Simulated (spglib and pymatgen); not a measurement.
Simulated powder pattern, Fe Kα, λ = 1.93735 Å (kinematic, ideal powder, no thermal factors, no anomalous dispersion; the 14 strongest lines at most, above 1 %, up to 2θ = 90°):

```tsv
2θ (°)	I/Imax (%)
27.53	21
37.76	18
38.01	57
44.58	32
45.33	32
51.12	22
52.03	20
52.62	100
52.80	18
53.19	61
53.86	56
56.83	52
80.66	18
88.79	15
```

### Question
To which candidate does the pattern belong?
A) CeAl(CuNi)2, Cmmm (No. 65), a = 5.0925 Å, b = 8.4779 Å, c = 4.1018 Å, α = β = γ = 90.00°
B) La2Al6CuAu, P4mm (No. 99), a = b = 4.3438 Å, c = 10.8586 Å, α = β = γ = 90.00°
C) LaAlCuNi3, P2/m (No. 10), a = 5.0282 Å, b = 4.0713 Å, c = 5.1113 Å, α = γ = 90.00°, β = 118.54°

### Answer
C, LaAlCuNi3, P2/m (No. 10), a = 5.0282 Å, b = 4.0713 Å, c = 5.1113 Å, α = γ = 90.00°, β = 118.54°

Other candidates: La2Al6CuAu, DFT-relaxed, Materials Project mp-1225915; CeAl(CuNi)2, DFT-relaxed, Materials Project mp-1226666.

Structure: Materials Project mp-1222956, relaxed with DFT. By spglib and pymatgen, symprec 0.01 Å.
